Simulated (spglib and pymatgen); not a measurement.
Total pair distribution g(r) of the ideal crystal, all pairs weighted alike, broadened by a Gaussian of σ = 0.08 Å:

```
r (Å) | g(r)
      2.1 |  0.00
      2.2 | # 0.09
      2.3 | ####### 1.08
      2.4 | ################## 2.80
      2.5 | ########## 1.53
      2.6 | # 0.18
      2.7 |  0.00
      2.8 |  0.00
      2.9 |  0.00
      3.0 |  0.00
      3.1 |  0.00
      3.2 | # 0.08
      3.3 | ####### 1.03
      3.4 | ################## 2.80
      3.5 | ############# 2.03
      3.6 | ###################### 3.37
      3.7 | ############################## 4.68
      3.8 | ############# 2.04
      3.9 | ############## 2.12
      4.0 | ######### 1.39
      4.1 | # 0.20
      4.2 |  0.01
      4.3 |  0.05
      4.4 | ### 0.53
      4.5 | ####### 1.09
      4.6 | ### 0.47
      4.7 | # 0.14
      4.8 | ## 0.33
      4.9 | ## 0.24
      5.0 | # 0.12
      5.1 | ##### 0.83
      5.2 | ############ 1.82
      5.3 | ##### 0.85
      5.4 | # 0.12
      5.5 | # 0.21
      5.6 | # 0.23
      5.7 | # 0.17
      5.8 | ####### 1.03
      5.9 | ############ 1.88
      6.0 | ##### 0.77
```

Q: To which candidate does the pair distribution belong?
(A) Cs2TaCl6, Fm-3m (No. 225), a = b = c = 10.3892 Å, α = β = γ = 90.00°
(B) CsTaI6, C2/c (No. 15), a = 13.8408 Å, b = 7.2700 Å, c = 14.0672 Å, α = γ = 90.00°, β = 101.67°
(C) RbTaCl6, C2/c (No. 15), a = 12.1051 Å, b = 6.2862 Å, c = 12.2163 Å, α = γ = 90.00°, β = 101.82°
(D) CsCdCl3, Pm-3m (No. 221), a = b = c = 5.2644 Å, α = β = γ = 90.00°

A: A, Cs2TaCl6, Fm-3m (No. 225), a = b = c = 10.3892 Å, α = β = γ = 90.00°

Other candidates: RbTaCl6, DFT-relaxed, Materials Project mp-1209080; CsTaI6, DFT-relaxed, Materials Project mp-606510; CsCdCl3, DFT-relaxed, Materials Project mp-568544.

Structure: Materials Project mp-569885, relaxed with DFT. By spglib and pymatgen, symprec 0.01 Å.
